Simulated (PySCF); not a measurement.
Gas-phase reaction: 3 SiH2(NH2)2 + 3 (CH3)2Si = H2SiNH + 5 H3SiNH2 + 2 C3H4 (allene)

Computed with PySCF (xtb for GFN2) and rigid-rotor harmonic-oscillator thermochemistry at 1 bar. † marks an energy on the PBE0/def2-TZVP geometry and frequencies; other levels use their own. MP2 and CCSD(T) freeze the core. 6-31G* has spherical d functions here. All species are closed-shell singlets. B3LYP is the form with VWN-RPA correlation. SiH2(NH2)2, (CH3)2Si, H2SiNH, H3SiNH2: computed as isolated molecules; such fragments, hydroxides, amides, oligomers or adducts are transient or little studied in the gas. MP2 isn't extrapolated to the basis-set limit. CCSD(T) isn't extrapolated to the basis-set limit.

```tsv
level	ΔH°(298 K), kJ
B3LYP/6-31G*	275
BLYP/def2-TZVP†	___
CCSD(T)/def2-TZVPP†	___
GFN2-xTB	___
MP2/def2-TZVPP†	318
PBE/def2-SVP	287
PBE0/def2-SVP†	337
PBE0/def2-TZVP	___
r2SCAN/def2-TZVP†	289
LDA/def2-TZVP†	388
```

Fill in the missing entries.


- BLYP/def2-TZVP†, ΔH°(298 K), kJ: 199
- CCSD(T)/def2-TZVPP†, ΔH°(298 K), kJ: 313
- GFN2-xTB, ΔH°(298 K), kJ: -135
- PBE0/def2-TZVP, ΔH°(298 K), kJ: 331
